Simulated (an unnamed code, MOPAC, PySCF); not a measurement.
Quantity: isomer energy relative to the lowest isomer of its set, in kcal/mol, for 18 gas-phase cases. Each level is set beside frozen-core CCSD(T)/cc-pVTZ (unnamed code) at the same geometry; that level has limits of its own, so these are differences and not errors against nature. The cases were drawn at random from main-group species without core potentials whose T1 diagnostic is under 0.02 (0.04 for open shells) and whose DFT solution showed no instability where it was tested. HF, MP2 and DFT values come from PySCF or the unnamed code, semi-empirical ones (differences of heats of formation) from MOPAC.

```json
[
 {"case": "`C/[SiH]=[SiH]\\[SiH3]` against `C1[SiH2][SiH2][SiH2]1`", "reference level": "22.7", "PBE-D3(BJ)/def2-TZVP": "21.9"},
 {"case": "`C#CC(C)C` against `C=C/C=C/C` (C–C–C–C torsion 180°)", "reference level": "14.9", "PBE-D3(BJ)/def2-TZVP": "19.3"},
 {"case": "`C[C@]12C[C@H]1C2` against `C=C/C=C/C` (C–C–C–C torsion 180°)", "reference level": "26.5", "PBE-D3(BJ)/def2-TZVP": "23.2"},
 {"case": "`CCC1=CC1` (C–C–C–C torsion 0°) against `C=C/C=C/C` (C–C–C–C torsion 180°)", "reference level": "33.7", "PBE-D3(BJ)/def2-TZVP": "31.7"},
 {"case": "`O[SiH]1[SiH2][SiH2]1` (H–O–Si–Si torsion 43°) against `O1[SiH2][SiH2][SiH2]1`", "reference level": "37.6", "PBE-D3(BJ)/def2-TZVP": "32.9"},
 {"case": "`B=C=CO` against `C=CB=O`", "reference level": "85.6", "PBE-D3(BJ)/def2-TZVP": "78.0"},
 {"case": "`CC1C=C1` against `C=CC=C` (C–C–C–C torsion 180°)", "reference level": "34.7", "PBE-D3(BJ)/def2-TZVP": "32.4"},
 {"case": "`[SiH2]=[SiH]C[SiH3]` (Si–Si–C–Si torsion 71°) against `C1[SiH2][SiH2][SiH2]1`", "reference level": "27.5", "PBE-D3(BJ)/def2-TZVP": "28.6"},
 {"case": "`COCN` against `C[C@@H](N)O`", "reference level": "13.3", "PBE-D3(BJ)/def2-TZVP": "12.0"},
 {"case": "`O[Si@@H]1O[SiH2][SiH2]1` (H–O–Si–Si torsion 179°) against `O1[SiH2]O[SiH2][SiH2]1`", "reference level": "32.7", "PBE-D3(BJ)/def2-TZVP": "27.7"},
 {"case": "`C=NCC` (C–N–C–C torsion 122°) against `C/C=C\\N`", "reference level": "4.43", "PBE-D3(BJ)/def2-TZVP": "7.26"},
 {"case": "`O/[SiH]=[SiH]/[SiH3]` (H–O–Si–Si torsion 22°) against `O1[SiH2][SiH2][SiH2]1`", "reference level": "43.0", "PBE-D3(BJ)/def2-TZVP": "39.4"},
 {"case": "`C=CCS` (C–C–C–S torsion -119°, C–C–S–H torsion 57°) against `CC(C)=S`", "reference level": "7.80", "PBE-D3(BJ)/def2-TZVP": "8.86"},
 {"case": "`CC1(C)C=C1` against `C=C/C=C/C` (C–C–C–C torsion 180°)", "reference level": "35.0", "PBE-D3(BJ)/def2-TZVP": "34.0"},
 {"case": "`N#COCO` against `O=CNC=O` (O–C–N–C torsion 0°, C–N–C–O torsion 0°)", "reference level": "26.4", "PBE-D3(BJ)/def2-TZVP": "33.4"},
 {"case": "`BOC#C` against `C=CB=O`", "reference level": "64.6", "PBE-D3(BJ)/def2-TZVP": "65.6"},
 {"case": "`C=C1CCC1` against `C=C/C=C/C` (C–C–C–C torsion 180°)", "reference level": "10.3", "PBE-D3(BJ)/def2-TZVP": "9.37"},
 {"case": "`NC1CC1` against `C/C=C\\N`", "reference level": "10.4", "PBE-D3(BJ)/def2-TZVP": "11.1"}
]
```

| level | cases | mean signed difference | mean absolute difference | largest |
|---|---|---|---|---|
| B3LYP-D3(BJ)/def2-TZVP | 9 | +2.77 | 3.18 | +5.06 |
| PBE-D3(BJ)/def2-TZVP | 18 | -0.81 | 2.81 | -7.57 |
| ωB97X-D3(BJ)/def2-TZVP | 4 | +3.17 | 3.33 | +7.43 |
| frozen-core MP2/cc-pVTZ | 18 | -0.40 | 1.92 | -5.63 |
| B3LYP/3-21G | 12 | +3.23 | 5.54 | +13.7 |
| B3LYP/6-311+G** | 12 | +0.87 | 3.27 | +5.43 |
| B3LYP/6-31G* | 12 | +1.61 | 1.78 | +7.74 |
| BP86/6-31G* | 12 | -0.68 | 3.21 | +9.20 |
| M06-2X/6-31G* | 12 | -1.67 | 4.46 | -10.3 |
| PBE/6-31G* | 12 | -1.61 | 4.30 | +9.99 |
| SVWN5/6-31G* | 12 | -3.22 | 6.04 | -13.5 |
| frozen-core MP2/6-31G* | 12 | 0.00 | 4.65 | +8.60 |
| HF/3-21G | 12 | +5.59 | 7.24 | +18.4 |
| HF/6-31G* | 12 | +4.22 | 4.85 | +12.9 |
| HF/STO-3G | 12 | -5.96 | 17.2 | -28.6 |
| HF/cc-pVTZ | 18 | +2.75 | 3.86 | +9.71 |
| AM1 | 12 | +2.04 | 9.33 | +27.5 |
| PM3 | 12 | +0.47 | 5.71 | +15.1 |
| PM6 | 12 | -1.77 | 5.43 | -14.3 |
| PM7 | 12 | +2.07 | 7.73 | +21.1 |

PBE-D3(BJ)/def2-TZVP lies farthest off for `B=C=CO` against `C=CB=O` (-7.57 kcal/mol); `N#COCO` against `O=CNC=O` (O–C–N–C torsion 0°, C–N–C–O torsion 0°) (+6.98 kcal/mol); `O[Si@@H]1O[SiH2][SiH2]1` (H–O–Si–Si torsion 179°) against `O1[SiH2]O[SiH2][SiH2]1` (-4.98 kcal/mol). It lies closest for `NC1CC1` against `C/C=C\N` (+0.66 kcal/mol); `C/[SiH]=[SiH]\[SiH3]` against `C1[SiH2][SiH2][SiH2]1` (-0.84 kcal/mol); `BOC#C` against `C=CB=O` (+0.93 kcal/mol).
